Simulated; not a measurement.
Input (r2SCAN/def2-TZVP):

Input for the program:
```yaml
crystal:
  periodic: [false, false, false]
  atoms:
    - {symbol: Na, position_ang: [-2.23456934, -0.77125233, 0.02929713]}
    - {symbol: Na, position_ang: [2.23433441, -0.77220909, -0.02077203]}
    - {symbol: Na, position_ang: [0.00023493, 1.54346142, -0.00852510]}
basis:
  gaussian:
    orbitals: def2-TZVP
hamiltonian:
  xc: {name: r2SCAN}
magnetization: {spin_polarized: true, initial_magnetization: 1}
relax: {f_tol: 0.003, max_steps: 100}
```

End of the output:

```
integrals: 0.04 GiB planned
831 factors; their error is unknown
mean field: 0.36 GiB planned
mean field -13245.68127378 eV, -486.7698085660 hartree, gradient 1.0e-5 eV, S^2 0.800421; 0 other end points of the search recorded, 0 dependent functions left out
the calculation of the forces begins
reference -13245.68133275 eV, -486.7698107333 hartree; 17, 16 occupied and 79, 80 virtual orbitals, 831 factors
relax step   2: F+E_penalty+E_count = -13245.68127378 eV  Δ(F+E_penalty+E_count) = -1.366e-3 eV  max|allowed force component| = 9.111e-2 eV/Å  Δτ_max = 0.0118 Å  (43 SCF iters, accepted)
these checks for a lower state are left out or cut short: starts, cluster_reference, orbital_swaps, neighbouring_geometries, increment
integrals: 0.04 GiB planned
831 factors; their error is unknown
mean field: 0.36 GiB planned
mean field -13245.68635109 eV, -486.7699951540 hartree, gradient 1.4e-5 eV, S^2 0.798646; 0 other end points of the search recorded, 0 dependent functions left out
the calculation of the forces begins
reference -13245.68641024 eV, -486.7699973277 hartree; 17, 16 occupied and 79, 80 virtual orbitals, 831 factors
relax step   3: F+E_penalty+E_count = -13245.68635109 eV  Δ(F+E_penalty+E_count) = -5.077e-3 eV  max|allowed force component| = 6.750e-3 eV/Å  Δτ_max = 0.1169 Å  (45 SCF iters, accepted)
these checks for a lower state are left out or cut short: starts, cluster_reference, orbital_swaps, neighbouring_geometries, increment
integrals: 0.04 GiB planned
831 factors; their error is unknown
mean field: 0.36 GiB planned
mean field -13245.68651553 eV, -486.7700011968 hartree, gradient 5.7e-6 eV, S^2 0.800565; 0 other end points of the search recorded, 0 dependent functions left out
the calculation of the forces begins
reference -13245.68657507 eV, -486.7700033849 hartree; 17, 16 occupied and 79, 80 virtual orbitals, 831 factors
relax step   4: F+E_penalty+E_count = -13245.68651553 eV  Δ(F+E_penalty+E_count) = -1.644e-4 eV  max|allowed force component| = 2.414e-3 eV/Å  Δτ_max = 0.0357 Å  (42 SCF iters, accepted)
these checks for a lower state are left out or cut short: starts, cluster_reference, orbital_swaps, neighbouring_geometries, increment
integrals: 0.04 GiB planned
831 factors; their error is unknown
mean field: 0.36 GiB planned
mean field evaluation 96: about -13245.6865 eV, gradient 6.4e-2 eV
mean field -13245.68652287 eV, -486.7700014667 hartree, gradient 1.4e-6 eV, S^2 0.800348; 0 other end points of the search recorded, 0 dependent functions left out
the calculation of the forces begins
reference -13245.68658237 eV, -486.7700036534 hartree; 17, 16 occupied and 79, 80 virtual orbitals, 831 factors
relax step   5: F+E_penalty+E_count = -13245.68652287 eV  Δ(F+E_penalty+E_count) = -7.343e-6 eV  max|allowed force component| = 1.506e-4 eV/Å  Δτ_max = 0.0050 Å  (66 SCF iters, accepted)
integrals: 0.04 GiB planned
831 factors; their error is unknown
mean field: 0.36 GiB planned
mean field evaluation 128: about -13245.6865 eV, gradient 1.8e-5 eV
mean field evaluation 160: about -13244.1338 eV, gradient 3.4e0 eV
mean field -13245.68652287 eV, -486.7700014667 hartree, gradient 1.4e-6 eV, S^2 0.800348; 9 other end points of the search recorded, 0 dependent functions left out
the calculation of the forces begins
reference -13245.68658237 eV, -486.7700036534 hartree; 17, 16 occupied and 79, 80 virtual orbitals, 831 factors
Total energy: -13245.68658237 eV, -486.7700036534 hartree
Atom 0 at    -2.176492    -0.826019     0.028949 Å, force    -0.000007    -0.000075     0.000000 eV/Å
Atom 1 at     2.176240    -0.826950    -0.019819 Å, force     0.000007    -0.000075     0.000000 eV/Å
Atom 2 at     0.000252     1.652969    -0.009130 Å, force     0.000000     0.000151    -0.000001 eV/Å
Dipole moment:    -0.000002    -0.013528     0.000075 e Å
```

It need not be the lowest isomer of its formula.
